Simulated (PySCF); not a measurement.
Gas-phase reaction: 2 GeHCl₃ + 2 CH₃GeH₃ + 2 Ge₃H₈ ⇌ 2 CCl₃ + 5 Ge₂H₆

Method: PySCF energies plus ideal-gas RRHO corrections (1 bar). † marks an energy on the PBE0/def2-TZVP geometry and frequencies; other levels use their own. CCSD(T) freezes the core. 6-31G* has spherical d functions here. Open shells (unrestricted): CCl₃ (multiplicity 2); the rest are closed-shell singlets. B3LYP is the form with VWN-RPA correlation. Ge: all electrons, no relativistic terms. CCSD(T) isn't extrapolated to the basis-set limit. The harmonic model lacks anharmonicity and excited electronic states, which grow with temperature; levels with a mode under 35 cm⁻¹ are left out. Internal rotation in CH₃GeH₃, Ge₃H₈, Ge₂H₆ is treated as a harmonic vibration of one conformer, which makes the entropy rough.

ΔH° and ΔS° at 298 K: B3LYP/6-31G* 1061 kJ, 128 J/K; CCSD(T)/def2-SVP† 1100 kJ, 132 J/K; HF/6-31G* 1055 kJ, 131 J/K; HF/def2-TZVP† 1096 kJ, 132 J/K.

Q: With the heat capacities included, give log10 K (1 bar) at 500, 800, 1000, 1200, 1400 K from B3LYP/6-31G*, CCSD(T)/def2-SVP†, HF/6-31G*, HF/def2-TZVP†.

A: 
```json
[
 {"T (K)": "500", "B3LYP/6-31G*": "-104.1", "CCSD(T)/def2-SVP†": "-108.0", "HF/6-31G*": "-103.4", "HF/def2-TZVP†": "-107.6"},
 {"T (K)": "800", "B3LYP/6-31G*": "-62.5", "CCSD(T)/def2-SVP†": "-64.9", "HF/6-31G*": "-62.0", "HF/def2-TZVP†": "-64.6"},
 {"T (K)": "1000", "B3LYP/6-31G*": "-48.6", "CCSD(T)/def2-SVP†": "-50.5", "HF/6-31G*": "-48.2", "HF/def2-TZVP†": "-50.3"},
 {"T (K)": "1200", "B3LYP/6-31G*": "-39.3", "CCSD(T)/def2-SVP†": "-40.9", "HF/6-31G*": "-39.0", "HF/def2-TZVP†": "-40.7"},
 {"T (K)": "1400", "B3LYP/6-31G*": "-32.7", "CCSD(T)/def2-SVP†": "-34.0", "HF/6-31G*": "-32.4", "HF/def2-TZVP†": "-33.9"}
]
```
